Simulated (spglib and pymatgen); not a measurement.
## BaGd₂ZnO₅: a form to analyse

An unreduced description of a crystal follows.

```yaml
crystal:
  lattice:
    - [12.58583, 0.00000, 0.00000]
    - [-12.58583, 0.00000, -7.23504]
    - [-12.58583, 5.81991, -7.23504]
  atoms:
    - { symbol: Ba, position: [0.08366, 0.87933, 0.69337] }
    - { symbol: Ba, position: [0.13200, 0.22571, 0.19337] }
    - { symbol: Ba, position: [0.28562, 0.87933, 0.19337] }
    - { symbol: Ba, position: [0.93004, 0.22571, 0.69337] }
    - { symbol: Gd, position: [0.43166, 0.70082, 0.19337] }
    - { symbol: Gd, position: [0.78400, 0.40422, 0.69337] }
    - { symbol: Gd, position: [0.51755, 0.42008, 0.69337] }
    - { symbol: Gd, position: [0.28243, 0.68496, 0.69337] }
    - { symbol: Gd, position: [0.58060, 0.70082, 0.69337] }
    - { symbol: Gd, position: [0.69811, 0.68496, 0.19337] }
    - { symbol: Gd, position: [0.93323, 0.42008, 0.19337] }
    - { symbol: Gd, position: [0.63506, 0.40422, 0.19337] }
    - { symbol: O, position: [0.23822, 0.40527, 0.44570] }
    - { symbol: O, position: [0.50841, 0.38367, 0.44697] }
    - { symbol: O, position: [0.37675, 0.89087, 0.43977] }
    - { symbol: O, position: [0.07966, 0.37351, 0.19337] }
    - { symbol: O, position: [0.37675, 0.38367, 0.94697] }
    - { symbol: O, position: [0.83891, 0.21417, 0.44697] }
    - { symbol: O, position: [0.52806, 0.69977, 0.94104] }
    - { symbol: O, position: [0.70725, 0.72137, 0.43977] }
    - { symbol: O, position: [0.97744, 0.69977, 0.44104] }
    - { symbol: O, position: [0.13600, 0.73153, 0.69337] }
    - { symbol: O, position: [0.97744, 0.19511, 0.94570] }
    - { symbol: O, position: [0.68760, 0.90993, 0.44104] }
    - { symbol: O, position: [0.70725, 0.21417, 0.94697] }
    - { symbol: O, position: [0.68760, 0.40527, 0.94570] }
    - { symbol: O, position: [0.50841, 0.89087, 0.93977] }
    - { symbol: O, position: [0.52806, 0.19511, 0.44570] }
    - { symbol: O, position: [0.27798, 0.37351, 0.69337] }
    - { symbol: O, position: [0.93768, 0.73153, 0.19337] }
    - { symbol: O, position: [0.23822, 0.90993, 0.94104] }
    - { symbol: O, position: [0.83891, 0.72137, 0.93977] }
    - { symbol: Zn, position: [0.06559, 0.11063, 0.69337] }
    - { symbol: Zn, position: [0.44937, 0.99441, 0.69337] }
    - { symbol: Zn, position: [0.76629, 0.11063, 0.19337] }
    - { symbol: Zn, position: [0.15007, 0.99441, 0.19337] }
```

Problem. What is the symmetry of this crystal? Give space group, standard cell and sites.

Solution. Orthorhombic, point group mmm, Pearson symbol oP36; the primitive cell holds 36 atoms. Sites, in one of the equivalent choices of origin:

Space group Pnma (No. 62); a = 12.586 Å, b = 5.820 Å, c = 7.235 Å, α = β = γ = 90.00°

```tsv
atom	site	symmetry	x	y	z
Ba	4c	.m.	0.1010	0.7500	0.0768
Gd	4c	.m.	0.0745	0.2500	0.3983
Gd	4c	.m.	0.2922	0.2500	0.1176
Zn	4c	.m.	0.1496	0.2500	0.8081
O	4c	.m.	0.0992	0.2500	0.0710
O	8d	1	0.2247	0.5023	0.3551
O	8d	1	0.0658	0.0036	0.6652
```

Coordinates from mp-15904 of the Materials Project (computed, not measured). Worked out with spglib and pymatgen to 0.01 Å.
